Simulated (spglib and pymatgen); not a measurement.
Space group Cmce (No. 64); a = 6.0546 Å, b = 12.3238 Å, c = 8.1991 Å, α = 90.00°, β = 90.00°, γ = 90.00°

```tsv
atom	site	symmetry	x	y	z
Cs	8f	m..	0.0000	0.3360	0.0671
Co	8f	m..	0.0000	0.0445	0.1392
O	8f	m..	0.0000	0.3984	0.4245
O	8e	.2.	0.2500	0.0854	0.2500
```

Q: Describe the stacking of atomic layers parallel to (010) and the surface mesh of an ideal cut.

A: Surface mesh 6.055 Å × 8.199 Å, angle 90.0°, area 49.64 Å². The stacking repeats (up to a lateral shift) every 6.162 Å. Layers (atoms within 0.1 Å grouped), per mesh:

| layer | height (Å) | atoms | formal charge | gap to next (Å) |
|---|---|---|---|---|
| 1 | 0.00 | Cs2 | +2 | 0.77 |
| 2 | 0.77 | O2 | -4 | 0.20 |
| 3 | 0.97 | O2 | -4 | 0.50 |
| 4 | 1.47 | Co2 | +6 | 1.10 |
| 5 | 2.57 | Co2 | +6 | 0.50 |
| 6 | 3.07 | O2 | -4 | 0.20 |
| 7 | 3.27 | O2 | -4 | 0.77 |
| 8 | 4.04 | Cs2 | +2 | 2.12 |

With formal charges Cs +1, Co +3, O -2: the layers are charged, but a repeat unit that starts at layer 1 has no dipole, Tasker type II (non-polar for that cut).

The structure is the DFT-relaxed one (GGA, GGA+U or r2SCAN) of Materials Project entry mp-1189724. Analysis: spglib and pymatgen, 0.01 Å.
